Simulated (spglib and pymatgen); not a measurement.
Space group P4/nmm, origin choice 1 (No. 129); a = b = 4.1660 Å, c = 9.5500 Å, α = β = γ = 90.00°

| atom | site | symmetry | x | y | z |
|---|---|---|---|---|---|
| Ce | 2c | 4mm | 0.0000 | 0.5000 | 0.2423 |
| P | 2a | -4m2 | 0.0000 | 0.0000 | 0.0000 |
| P | 2c | 4mm | 0.5000 | 0.0000 | 0.3601 |
| Ir | 2b | -4m2 | 0.5000 | 0.5000 | 0.5000 |
| Ir | 2c | 4mm | 0.5000 | 0.0000 | 0.1131 |

Q: What layers does a cut along (001) meet, and what is the surface unit cell?

A: Surface mesh 4.166 Å × 4.166 Å, angle 90.0°, area 17.36 Å². The stacking repeats (up to a lateral shift) every 9.550 Å. Layers (atoms within 0.1 Å grouped), per mesh:

| layer | height (Å) | atoms | gap to next (Å) |
|---|---|---|---|
| 1 | 0.00 | Ir2 | 1.34 |
| 2 | 1.34 | P | 1.13 |
| 3 | 2.46 | Ce | 1.23 |
| 4 | 3.69 | Ir | 1.08 |
| 5 | 4.77 | P2 | 1.08 |
| 6 | 5.86 | Ir | 1.23 |
| 7 | 7.09 | Ce | 1.13 |
| 8 | 8.21 | P | 1.34 |

The structure is the DFT-relaxed one (GGA, GGA+U or r2SCAN) of Materials Project entry mp-1079211. (spglib and pymatgen; tolerance 0.01 Å.)
